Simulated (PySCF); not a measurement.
Gas-phase reaction: C4H6 (butadiene) + 3 H2O + C2H6 ⇌ 3 CH3OCH3

Energies from PySCF (xtb for GFN2), thermal terms from the rigid-rotor harmonic-oscillator model, ideal gas at 1 bar. 'Table' is the NASA 1993 thermochemical table (part measured, part estimated). † marks an energy on the PBE0/def2-TZVP geometry and frequencies; other levels use their own. CCSD(T) freezes the core. All species are closed-shell singlets. B3LYP is the form with VWN-RPA correlation. CCSD(T) isn't extrapolated to the basis-set limit; its ΔH°(298 K) is 72.9 kJ in def2-SVP and 131.5 kJ in def2-TZVPP. The harmonic model lacks anharmonicity and excited electronic states, which grow with temperature; levels with a mode under 35 cm⁻¹ are left out. Internal rotation in C4H6 (butadiene), C2H6, CH3OCH3 is treated as a harmonic vibration of one conformer, which makes the entropy rough.

log10 K (1 bar standard state):

```tsv
T (K)	table	B3LYP/def2-TZVP†	CCSD(T)/def2-TZVPP†	GFN2-xTB	M06-2X/def2-TZVP†	PBE/def2-SVP
500	-29.8	-25.5	-28.4	0.6	-22.1	-15.6
800	-24.4	-21.7	-23.6	-5.4	-19.6	-15.6
1200	-21.4	-19.6	-20.8	-8.6	-18.1	-15.5
2000	-19.0	-17.6	-18.3	-10.9	-16.7	-15.1
2500	-18.2	-16.8	-17.4	-11.5	-16.1	-14.9
```
Ten kJ in ΔG° is worth 1.04 decades in K at 500 K and 0.21 at 2500 K.
